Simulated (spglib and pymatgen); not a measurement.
Nd(SiRh)₂ in I4/mmm

Space group I4/mmm (No. 139); a = 4.0935 Å, b = 4.0935 Å, c = 10.1255 Å, α = 90.00°, β = 90.00°, γ = 90.00°

| atom | site | symmetry | x | y | z |
|---|---|---|---|---|---|
| Nd | 2a | 4/mmm | 0.0000 | 0.0000 | 0.0000 |
| Si | 4e | 4mm | 0.0000 | 0.0000 | 0.3744 |
| Rh | 4d | -4m2 | 0.0000 | 0.5000 | 0.2500 |

All Si atoms are moved by 0.15 Å along [100], the rest is kept.

Give the symmetry of the changed crystal and its independent sites.

Orthorhombic, point group mm2 (order 4, from 16), Pearson symbol oI10. (No energy is implied.) Sites in one of the equivalent settings:

Space group Imm2 (No. 44); a = c = 4.0935 Å, b = 10.1255 Å, α = β = γ = 90.00°

```json
[
 {"atom": "Nd", "site": "2a", "symmetry": "mm2", "x": "0.0000", "y": "0.0000", "z": "0.0000"},
 {"atom": "Si", "site": "4d", "symmetry": "m..", "x": "0.5000", "y": "0.1256", "z": "0.4634"},
 {"atom": "Rh", "site": "4d", "symmetry": "m..", "x": "0.0000", "y": "0.2500", "z": "0.5000"}
]
```

Coordinates from mp-3651 of the Materials Project (computed, not measured). Worked out with spglib and pymatgen to 0.01 Å.
